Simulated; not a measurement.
Potential energy curve for GeH, doublet.

Computed with FIC MRCISD+Q on CASSCF(5,5)/cc-pVTZ, cores with 3d frozen.

Question: Relative to R = 1.60 Å, what are the energies at R = 1.37, 1.44, 1.79, 2.12 Å?

Answer: 49.8 kJ/mol at 1.37 Å, 21.8 kJ/mol at 1.44 Å, 16.9 kJ/mol at 1.79 Å, 84.9 kJ/mol at 2.12 Å.

The scan ran from 1.19 to 6.40 Å; beyond the distances shown one of the unrestricted levels run for this scan, shown here or not, changes its spin distribution in one step.
